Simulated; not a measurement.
Consider the optical edge of KBr (Fm-3m).

Symmetry: Fm-3m, No. 225, cubic system. Conventional cell: a = 6.600 Å, b = 6.600 Å, c = 6.600 Å, α = 90.00°, β = 90.00°, γ = 90.00°. Nearest to K lie 6 Br at 3.30 Å. Nearest to Br lie 6 K at 3.30 Å. Farther neighbours and most contacts between anions are not listed.

```
K Br
1.0
     0.00000    3.30000    3.30000
     3.30000    0.00000    3.30000
     3.30000    3.30000    0.00000
K Br
1 1
Direct
  0.00000 0.00000 0.00000
  0.50000 0.50000 0.50000
```

The cell and positions come from the Crystallography Open Database and are kept as given unless a step says otherwise. PAW set soft_2, made with PBE.

A Bethe-Salpeter run (PBE orbitals; 16×16×16 mesh, bands v3 to c2, scissors 2.559 eV, screening to 110 eV, broadening 0.05 eV) has a direct gap of 6.99 eV among its transition levels and RPA ε∞ of 2.35.

Q: Predict the lowest singlet and triplet excitons.

The lowest singlet lies at 6.157 eV, 0.838 eV below the direct gap of 6.995 eV and is bright. Without the electron-hole interaction ε₂ is still high at the end of the range, so no peak is compared; the share of the area under ε₂ that lies below the direct gap goes from 2 % (broadening alone) to 37 %. One cell of this mesh carries a screened Coulomb term of about 0.26 eV (Madelung constant of a cube times e² over ε∞ and the supercell's size), and the binding is 3.2 times that, so the term does not set it; only a second mesh can show it settled.

Limits: static screening, a rigid shift from a G0W0 run not at the basis limit; no spin-orbit coupling.

Measured cost: 8.9 min on 1 × NVIDIA H100 80GB HBM3 (shared by up to 6 runs) with 3 threads of AMD EPYC 7R13 (Zen 3), shared host (G0W0 and BSE, PBE, KBr, 2 atoms, k-mesh 16×16×16, cutoff 420 eV, 49 empty bands, screening cutoff 110 eV, plasmon pole).

[Paths, hosts, dates, memory and timing lines, banners, echoed tables and standing remarks are left out of the program output.]

[Logs are printed without paths, hosts, clocks, repeated set-up lines and the standing remarks that a program may print on its own settings, such as how far it seeks lower states.]

[Runs of the session that timed out or met a known fault of the program may be left out.]

[Cells called generated may have been cut or substituted from an entry of the Crystallography Open Database or the Materials Project.]

[Hosts, paths, dates, database ids (printed as entryN), source tags and the programs' standing remarks are cut or masked in the printed files.]
